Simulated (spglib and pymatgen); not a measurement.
Simulated powder pattern, Cu Kα1, λ = 1.54056 Å (kinematic, ideal powder, no thermal factors, no anomalous dispersion; the 14 strongest lines at most, above 1 %, up to 2θ = 90°):

```csv
2θ (°),I/Imax (%)
22.06,14
22.69,51
28.41,100
28.46,36
29.96,36
35.00,57
35.78,29
42.50,18
45.70,14
46.33,19
47.34,20
56.73,15
64.67,13
67.94,14
```

To which candidate does the pattern belong?
A. SrI2, Pnma (No. 62), a = 12.5362 Å, b = 5.0155 Å, c = 8.5010 Å, α = β = γ = 90.00°
B. CuI, P4/nmm, origin choice 1 (No. 129), a = b = 4.0902 Å, c = 6.5515 Å, α = β = γ = 90.00°
C. Sr2Si, Pnma (No. 62), a = 8.1075 Å, b = 5.1525 Å, c = 9.5940 Å, α = β = γ = 90.00°
D. SrP, P-62m (No. 189), a = b = 8.0855 Å, c = 6.0470 Å, α = β = 90.00°, γ = 120.00°

A, SrI2, Pnma (No. 62), a = 12.5362 Å, b = 5.0155 Å, c = 8.5010 Å, α = β = γ = 90.00°

Other candidates: CuI, DFT-relaxed, Materials Project mp-22863; Sr2Si, DFT-relaxed, Materials Project mp-1106; SrP, DFT-relaxed, Materials Project mp-7931.

The structure is the DFT-relaxed one (GGA, GGA+U or r2SCAN) of Materials Project entry mp-568284. By spglib and pymatgen, symprec 0.01 Å.
